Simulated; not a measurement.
Relaxation of [Al(Me)2(OH2)]+ (intended: bonds 2 Al–C, 1 Al–O, 6 C–H, 2 H–O; positions of C2 and O10 exchanged). Method: PBE0/def2-TZVP, restricted.

Input for the program:
```yaml
crystal:
  periodic: [false, false, false]
  atoms:
    - { symbol: Al, position_ang: [0.1975, -0.151, 0.1429] }
    - { symbol: C, position_ang: [-1.0718, 0.8674, -0.8377] }
    - { symbol: H, position_ang: [2.4486, -0.8326, -0.9014] }
    - { symbol: H, position_ang: [2.4215, 0.9026, -0.652] }
    - { symbol: H, position_ang: [1.5699, 0.2011, -2.0328] }
    - { symbol: C, position_ang: [-0.937, -0.7416, 1.6389] }
    - { symbol: H, position_ang: [-1.6215, -1.5495, 1.3433] }
    - { symbol: H, position_ang: [-1.5526, 0.069, 2.0482] }
    - { symbol: H, position_ang: [-0.3357, -1.1359, 2.4654] }
    - { symbol: O, position_ang: [1.8054, 0.0518, -0.9706] }
    - { symbol: H, position_ang: [-0.9416, 1.2905, -1.6986] }
    - { symbol: H, position_ang: [-1.9827, 1.0281, -0.5456] }
basis:
  gaussian: { orbitals: def2-TZVP }
hamiltonian:
  xc: pbe0
total_charge: 1
magnetization:
  spin_polarized: false
relax:
  f_tol: 0.004
  max_steps: 150
  escape_saddle: false
```

Output:

```
[...]
mean field -10837.07647419 eV, -398.2552147923 hartree, gradient 1.2e-5 eV, S^2 0.000000; 0 other end points of the search recorded, 0 dependent functions left out
the calculation of the forces begins
reference -10837.07650519 eV, -398.2552159316 hartree; 20, 20 occupied and 158, 158 virtual orbitals, 1142 factors
relax step  47: F+E_penalty+E_count = -10837.07647419 eV  Δ(F+E_penalty+E_count) = -2.148e-4 eV  max|allowed force component| = 4.384e-2 eV/Å  Δτ_max = 0.0151 Å  (29 SCF iters, accepted)
these checks for a lower state are left out or cut short: starts, cluster_reference, orbital_swaps, neighbouring_geometries, increment
integrals: 0.09 GiB planned
1142 factors; their error is unknown
mean field: 0.78 GiB planned
mean field -10837.07674896 eV, -398.2552248898 hartree, gradient 1.2e-5 eV, S^2 0.000000; 0 other end points of the search recorded, 0 dependent functions left out
the calculation of the forces begins
reference -10837.07678000 eV, -398.2552260303 hartree; 20, 20 occupied and 158, 158 virtual orbitals, 1142 factors
relax step  48: F+E_penalty+E_count = -10837.07674896 eV  Δ(F+E_penalty+E_count) = -2.748e-4 eV  max|allowed force component| = 2.772e-2 eV/Å  Δτ_max = 0.0279 Å  (29 SCF iters, accepted)
these checks for a lower state are left out or cut short: starts, cluster_reference, orbital_swaps, neighbouring_geometries, increment
integrals: 0.09 GiB planned
1142 factors; their error is unknown
mean field: 0.78 GiB planned
mean field -10837.07692659 eV, -398.2552314177 hartree, gradient 1.2e-5 eV, S^2 0.000000; 0 other end points of the search recorded, 0 dependent functions left out
the calculation of the forces begins
reference -10837.07695765 eV, -398.2552325591 hartree; 20, 20 occupied and 158, 158 virtual orbitals, 1142 factors
relax step  49: F+E_penalty+E_count = -10837.07692659 eV  Δ(F+E_penalty+E_count) = -1.776e-4 eV  max|allowed force component| = 1.815e-2 eV/Å  Δτ_max = 0.0280 Å  (29 SCF iters, accepted)
these checks for a lower state are left out or cut short: starts, cluster_reference, orbital_swaps, neighbouring_geometries, increment
integrals: 0.09 GiB planned
1142 factors; their error is unknown
mean field: 0.78 GiB planned
mean field -10837.07698292 eV, -398.2552334876 hartree, gradient 1.2e-5 eV, S^2 0.000000; 0 other end points of the search recorded, 0 dependent functions left out
the calculation of the forces begins
reference -10837.07701401 eV, -398.2552346302 hartree; 20, 20 occupied and 158, 158 virtual orbitals, 1142 factors
relax step  50: F+E_penalty+E_count = -10837.07698292 eV  Δ(F+E_penalty+E_count) = -5.632e-5 eV  max|allowed force component| = 3.734e-2 eV/Å  Δτ_max = 0.0354 Å  (28 SCF iters, accepted)
these checks for a lower state are left out or cut short: starts, cluster_reference, orbital_swaps, neighbouring_geometries, increment
integrals: 0.09 GiB planned
1142 factors; their error is unknown
mean field: 0.78 GiB planned
mean field evaluation 384: about -10837.0771 eV, gradient 1.2e-5 eV
mean field -10837.07706224 eV, -398.2552364027 hartree, gradient 1.2e-5 eV, S^2 0.000000; 0 other end points of the search recorded, 0 dependent functions left out
the calculation of the forces begins
reference -10837.07709334 eV, -398.2552375456 hartree; 20, 20 occupied and 158, 158 virtual orbitals, 1142 factors
relax step  51: F+E_penalty+E_count = -10837.07706224 eV  Δ(F+E_penalty+E_count) = -7.932e-5 eV  max|allowed force component| = 1.643e-2 eV/Å  Δτ_max = 0.0066 Å  (31 SCF iters, accepted)
these checks for a lower state are left out or cut short: starts, cluster_reference, orbital_swaps, neighbouring_geometries, increment
integrals: 0.09 GiB planned
1142 factors; their error is unknown
mean field: 0.78 GiB planned
mean field -10837.07711346 eV, -398.2552382849 hartree, gradient 1.2e-5 eV, S^2 0.000000; 0 other end points of the search recorded, 0 dependent functions left out
the calculation of the forces begins
reference -10837.07714457 eV, -398.2552394282 hartree; 20, 20 occupied and 158, 158 virtual orbitals, 1142 factors
relax step  52: F+E_penalty+E_count = -10837.07711346 eV  Δ(F+E_penalty+E_count) = -5.122e-5 eV  max|allowed force component| = 4.288e-3 eV/Å  Δτ_max = 0.0179 Å  (29 SCF iters, accepted)
these checks for a lower state are left out or cut short: starts, cluster_reference, orbital_swaps, neighbouring_geometries, increment
integrals: 0.09 GiB planned
1142 factors; their error is unknown
mean field: 0.78 GiB planned
mean field -10837.07713644 eV, -398.2552391295 hartree, gradient 1.2e-5 eV, S^2 0.000000; 0 other end points of the search recorded, 0 dependent functions left out
the calculation of the forces begins
reference -10837.07716757 eV, -398.2552402733 hartree; 20, 20 occupied and 158, 158 virtual orbitals, 1142 factors
relax step  53: F+E_penalty+E_count = -10837.07713644 eV  Δ(F+E_penalty+E_count) = -2.298e-5 eV  max|allowed force component| = 5.699e-3 eV/Å  Δτ_max = 0.0218 Å  (28 SCF iters, accepted)
these checks for a lower state are left out or cut short: starts, cluster_reference, orbital_swaps, neighbouring_geometries, increment
integrals: 0.09 GiB planned
1142 factors; their error is unknown
mean field: 0.78 GiB planned
mean field -10837.07714090 eV, -398.2552392932 hartree, gradient 1.2e-5 eV, S^2 0.000000; 0 other end points of the search recorded, 0 dependent functions left out
the calculation of the forces begins
reference -10837.07717202 eV, -398.2552404372 hartree; 20, 20 occupied and 158, 158 virtual orbitals, 1142 factors
relax step  54: F+E_penalty+E_count = -10837.07714090 eV  Δ(F+E_penalty+E_count) = -4.454e-6 eV  max|allowed force component| = 3.064e-3 eV/Å  Δτ_max = 0.0124 Å  (29 SCF iters, accepted)
these checks for a lower state are left out or cut short: starts, cluster_reference, orbital_swaps, neighbouring_geometries, increment
integrals: 0.09 GiB planned
1142 factors; their error is unknown
mean field: 0.78 GiB planned
mean field -10837.07714079 eV, -398.2552392893 hartree, gradient 1.2e-5 eV, S^2 0.000000; 0 other end points of the search recorded, 0 dependent functions left out
the calculation of the forces begins
reference -10837.07717192 eV, -398.2552404335 hartree; 20, 20 occupied and 158, 158 virtual orbitals, 1142 factors
relax step  55: F+E_penalty+E_count = -10837.07714079 eV  Δ(F+E_penalty+E_count) = +1.056e-7 eV  max|allowed force component| = 3.160e-3 eV/Å  Δτ_max = 0.0059 Å  (30 SCF iters, accepted)
these checks for a lower state are left out or cut short: starts, cluster_reference, orbital_swaps, neighbouring_geometries, increment
integrals: 0.09 GiB planned
1142 factors; their error is unknown
mean field: 0.78 GiB planned
mean field evaluation 416: about -10837.0771 eV, gradient 1.1e-4 eV
mean field -10837.07714316 eV, -398.2552393764 hartree, gradient 1.2e-5 eV, S^2 0.000000; 0 other end points of the search recorded, 0 dependent functions left out
the calculation of the forces begins
reference -10837.07717429 eV, -398.2552405204 hartree; 20, 20 occupied and 158, 158 virtual orbitals, 1142 factors
relax step  56: F+E_penalty+E_count = -10837.07714316 eV  Δ(F+E_penalty+E_count) = -2.369e-6 eV  max|allowed force component| = 1.502e-3 eV/Å  Δτ_max = 0.0045 Å  (30 SCF iters, accepted)
integrals: 0.09 GiB planned
1142 factors; their error is unknown
mean field: 0.78 GiB planned
mean field -10837.07714316 eV, -398.2552393764 hartree, gradient 1.2e-5 eV, S^2 0.000000; 1 other end points of the search recorded, 0 dependent functions left out
the calculation of the forces begins
reference -10837.07717429 eV, -398.2552405204 hartree; 20, 20 occupied and 158, 158 virtual orbitals, 1142 factors
Total energy: -10837.07717429 eV, -398.2552405204 hartree
Atom 0 at    -0.130726     0.061175     0.057970 Å, force     0.000647    -0.000336    -0.000565 eV/Å
Atom 1 at    -0.700808     1.391067    -1.197474 Å, force     0.000442    -0.000026     0.000276 eV/Å
Atom 2 at     1.989859    -1.389789    -0.236665 Å, force     0.000562     0.000002    -0.000597 eV/Å
Atom 3 at     0.049794     2.177238    -1.325970 Å, force    -0.000172     0.000051    -0.000155 eV/Å
Atom 4 at     1.885052    -0.427204    -1.487750 Å, force     0.000242    -0.000057    -0.000046 eV/Å
Atom 5 at    -0.455568    -0.848967     1.712022 Å, force     0.000156     0.000115    -0.000039 eV/Å
Atom 6 at    -0.583817    -1.926019     1.565495 Å, force    -0.000032     0.000055    -0.000009 eV/Å
Atom 7 at    -1.366009    -0.472532     2.185109 Å, force    -0.000058     0.000107    -0.000071 eV/Å
Atom 8 at     0.365183    -0.707200     2.422131 Å, force    -0.000090    -0.000110     0.000071 eV/Å
Atom 9 at     1.469799    -0.689093    -0.654224 Å, force    -0.001502     0.000260     0.001139 eV/Å
Atom 10 at    -0.900872     0.960445    -2.183623 Å, force    -0.000095     0.000008    -0.000050 eV/Å
Atom 11 at    -1.621887     1.870778    -0.857022 Å, force    -0.000099    -0.000068     0.000046 eV/Å
Dipole moment:     0.691722    -0.324356    -0.307837 e Å
```

Vibrations at the relaxed geometry, end of the output:

```
Atom 4 at     1.885052    -0.427204    -1.487750 Å, force     0.000232    -0.000050    -0.000041 eV/Å
Atom 5 at    -0.455568    -0.848967     1.712023 Å, force     0.000281     0.000215    -0.000332 eV/Å
Atom 6 at    -0.583817    -1.926019     1.565495 Å, force    -0.000102     0.000031     0.000069 eV/Å
Atom 7 at    -1.366009    -0.472531     2.185109 Å, force    -0.000070     0.000114    -0.000069 eV/Å
Atom 8 at     0.365183    -0.707200     2.422131 Å, force    -0.000136    -0.000123     0.000235 eV/Å
Atom 9 at     1.469799    -0.689093    -0.654224 Å, force    -0.001401     0.000185     0.001101 eV/Å
Atom 10 at    -0.900872     0.960445    -2.183623 Å, force    -0.000197     0.000075    -0.000094 eV/Å
Atom 11 at    -1.621887     1.870778    -0.857022 Å, force    -0.000089    -0.000067     0.000052 eV/Å
Dipole moment:     0.691721    -0.324356    -0.307837 e Å
Vibrations: 56.27 57.86 158.49 161.37 173.40 323.23 369.51 463.73 571.78 578.47 607.04 687.34 718.40 737.77 804.71 1241.37 1243.01 1422.48 1429.23 1431.38 1435.38 1643.50 3043.62 3044.75 3122.77 3123.21 3136.99 3137.32 3761.95 3845.63 cm⁻¹, zero-point energy 2.636645 eV
```

Outcome: it is the intended molecule with like atoms exchanged; minimum. Bonds are judged by distance (1.2 times the sum of covalent radii, 1.32 for bridging hydrogen, 1.5 where pieces are held stiffly; atoms across a flat four-ring of two O, N, S or halogen bridges, and doubly bridged s-block atoms, are not joined).
